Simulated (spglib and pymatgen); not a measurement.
# Ga$_{3}$Re in P4₂/mnm

Space group P4₂/mnm (No. 136); a = 6.4756 Å, b = 6.4756 Å, c = 7.0279 Å, α = 90.00°, β = 90.00°, γ = 90.00°

```csv
atom,site,symmetry,x,y,z
Ga,4c,2/m..,0.0000,0.5000,0.0000
Ga,8j,..m,0.1670,0.1670,0.2565
Re,4f,m.2m,0.3564,0.3564,0.0000
```

The cell is strained by +2 % along [100]; perpendicular directions and fractional coordinates are kept.

Task: Which space group has the crystal after this change?

Result: Orthorhombic, point group mmm (order 8, from 16), Pearson symbol oP16. Sites in one of the equivalent settings:

Space group Pnnm (No. 58); a = 6.4756 Å, b = 6.6051 Å, c = 7.0279 Å, α = β = γ = 90.00°

```json
[
 {"atom": "Ga", "site": "2c", "symmetry": "..2/m", "x": "0.0000", "y": "0.5000", "z": "0.0000"},
 {"atom": "Ga", "site": "2d", "symmetry": "..2/m", "x": "0.5000", "y": "0.0000", "z": "0.0000"},
 {"atom": "Ga", "site": "8h", "symmetry": "1", "x": "0.1670", "y": "0.1670", "z": "0.2565"},
 {"atom": "Re", "site": "4g", "symmetry": "..m", "x": "0.3564", "y": "0.3564", "z": "0.0000"}
]
```

Structure: Materials Project mp-1188393, relaxed with DFT. By spglib and pymatgen, symprec 0.01 Å.
